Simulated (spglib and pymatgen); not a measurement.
```cif
data_Al2BaO8Si2
_chemical_formula_sum 'Ba1 Al2 Si2 O8'
_space_group_name_H-M_alt 'P-3'
_space_group_IT_number 147
_space_group_name_Hall '-P 3'
_cell_length_a 5.34501
_cell_length_b 5.34501
_cell_length_c 7.96329
_cell_angle_alpha 90.000
_cell_angle_beta 90.000
_cell_angle_gamma 120.000
loop_
_atom_site_label
_atom_site_type_symbol
_atom_site_symmetry_multiplicity
_atom_site_Wyckoff_symbol
_atom_site_fract_x
_atom_site_fract_y
_atom_site_fract_z
_atom_site_occupancy
Ba1 Ba 1 a 0.00000 0.00000 0.00000 1
Al1 Al 2 d 0.33333 0.66667 0.29693 1
Si1 Si 2 d 0.66667 0.33333 0.28647 1
O1 O 2 d 0.66667 0.33333 0.48741 1
O2 O 6 g 0.43763 0.01123 0.20957 1
```

Problem. State what symmetry allows for the dielectric, piezoelectric and elastic tensors.

Solution. Point group: -3
Centre of inversion: yes
Chiral (Sohncke) group: no
Spontaneous polarisation: forbidden
Dielectric tensor: 2 independent; non-zero ε11, ε22, ε33
Piezoelectric tensor: all zero
Elastic tensor: 7 independent; non-zero C11, C12, C13, C14, C15, C22, C23, C24, C25, C33, C44, C46, C55, C56, C66

(Cartesian frame: a along x, b in the xy plane; Voigt indices.)

Structure: Materials Project mp-1019535, relaxed with DFT. Analysis: spglib and pymatgen, 0.01 Å.
